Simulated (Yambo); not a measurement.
BSE-type run in Yambo on GaAs (wurtzite, space group P6_3mc, No. 186), at zero momentum.

Quantum ESPRESSO step (PBE, PseudoDojo standard norm-conserving files, scalar-relativistic):
```
&CONTROL
  calculation = 'nscf'
  pseudo_dir = './pseudo'
  outdir = './out'
/
&SYSTEM
  ibrav = 0
  nat = 4
  ntyp = 2
  ecutwfc = 84.0
  ecutrho = 336.0
  occupations = 'fixed'
  force_symmorphic = .true.
  nbnd = 65
/
&ELECTRONS
  conv_thr = 4e-09
  diago_full_acc = .true.
  diago_thr_init = 1e-08
/
ATOMIC_SPECIES
Ga 69.7230 Ga.upf
As 74.9216 As.upf
CELL_PARAMETERS angstrom
  3.990951614001   0.000000000000   0.000000000000
 -1.995475807000   3.456265482999   0.000000000000
  0.000000000000   0.000000000000   6.571552100000
ATOMIC_POSITIONS crystal
Ga   0.333333333000   0.666666667000   0.999996924500
Ga   0.666666666333   0.333333333667   0.499996924500
As   0.333333333000   0.666666667000   0.374003075500
As   0.666666666333   0.333333333667   0.874003075500
K_POINTS automatic
9 9 4 0 0 0
```

Yambo input:
```
rim_cut
optics
bse
bss
dipoles
em1s
RandQpts= 1000000
RandGvec= 1 Ry
FFTGvecs= 40 Ry
Chimod= "HARTREE"
BSKmod= "SEX"
BSEmod= "resonant"
BSSmod= "hs"
BSENGexx= 15 Ry
BSENGBlk= 4 Ry
% KfnQP_E
 0.626 | 1.0 | 1.0 |
%
% BSEQptR
 1 | 1 |
%
% BSEBands
 24 | 33 |
%
% BEnRange
 0.0 | 6.6 | eV
%
% BDmRange
 0.15 | 0.15 | eV
%
BEnSteps= 132
% BLongDir
 1.0 | 0.0 | 0.0 |
%
BSHayTrs= -0.02
BSSNEig= 24
WRbsWF
% BndsRnXs
 1 | 60 |
%
NGsBlkXs= 4 Ry
% LongDrXs
 1.0 | 1.0 | 1.0 |
%
```

From the report:

The dimension is k points × valence × conduction bands = 324 × 5 × 5 = 8100.
```
   [SLEPC] Approach                          : Krylov-Schur
   [SLEPC] Number of requested eigenvalues   :  24
   [SLEPC] Number of eigenvalues        [NEV]:  24
    [K] Dimension                                    :   8100
    [K] Bands                                        :   24   33
    [K] Exchange res                                 : yes
    [K] Correlation res                              : yes
    [K] W interaction is bare                        : no
    [K] RL vectors exchange                          :   603
    [K] RL vectors correlation                       :   99
    [W] Matrix size                                  :   99
    [W] Bands                                        :    1   60
    [W] Coulomb Cutoff                               : none
    [W] Hxc Kernel                                   : HARTREE
```

Bands and orbitals come from the standard potentials; the scissor and the G0W0 gaps come from a run at the same geometry on the stringent ones, which hold whole semicore shells in the valence.

Spin-orbit coupling is not included.

Geometry relaxed with PBEsol.

This is not the ordinary phase of the substance; no match was found in the copy of COD used, and its stability was not checked.
